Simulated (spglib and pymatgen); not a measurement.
**Ni$_{3}$Sb structure problem**

A powder of Ni3Sb is cubic.

Simulated powder pattern, Cu Kα, λ = 1.54184 Å (kinematic, ideal powder, no thermal factors, no anomalous dispersion; the 18 strongest lines at most, above 1 %, up to 2θ = 90°):

```tsv
2θ (°)	I/Imax (%)
26.32	8.0
30.49	4.1
43.66	100
51.70	3.9
54.18	1.1
63.45	16
69.92	1.7
72.02	1.6
80.19	30
86.17	1.4
```

Q: Assign Miller indices and find the cell.

A: With 1/d² = (h² + k² + l²)/a², the values of sin²θ stand in the ratios 3 : 4 : 8 : 11 : 12 : 16 : 19 : 20 : 24 : 27. Centring F, a = b = c = 5.8641 Å, α = β = γ = 90.00°. Lines: 26.32° (111), 30.49° (200), 43.66° (220), 51.70° (311), 54.18° (222), 63.45° (400), 69.92° (331), 72.02° (420), 80.19° (422), 86.17° (511)+(333). The structure behind the pattern has space group Fm-3m (No. 225); the lines alone need not fix it.

Structure: Materials Project mp-10260, relaxed with DFT. Worked out with spglib and pymatgen to 0.01 Å.
